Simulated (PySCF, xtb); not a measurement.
H5NbO5, SMILES [OH][Nb]([OH])([OH])([OH])[OH], multiplicity 1.

xtb with GFN2-xTB at its own geometry gives an orbital gap of 4.99 eV and a dipole moment of 1.17 D.

Geometry optimised at B3LYP-D3(BJ)/def2-SVP. The multiplicity is an assumed one; other spin states were not compared. The def2 effective core potentials stand for the cores of Nb; spin–orbit coupling is left out. Other conformers were not sampled.

What does PBE/def2-TZVP (PySCF) give? (The exact figures need the calculation; the answer reports its results.)

gap 4.49 eV (levels -6.91 and -2.41 eV), dipole 1.32 D.
